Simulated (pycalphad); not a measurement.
Effect of Mn content in Fe-Mn

Source of the numbers: pycalphad with the COST 507 light-alloy database (1999); pressure 1 atm. The database dates from 1999; later assessments differ in places, in temperatures and in the compounds included. Phase fractions are per mole of atoms. Kinetics are ignored, which matters at the lower temperatures.

```csv
alloy,liquidus (°C),first solid,solidus (°C),phases at 352 °C
Fe-25.65Mn (at.%),1421,fcc,1399,"fcc 0.72, bcc 0.28"
Fe-34.2Mn (at.%),1387,fcc,1364,fcc 1.00
Fe-51.3Mn (at.%),1322,fcc,1304,"fcc 0.75, α-Mn 0.25"
Fe-68.4Mn (at.%),1270,fcc,1261,α-Mn 1.00
```
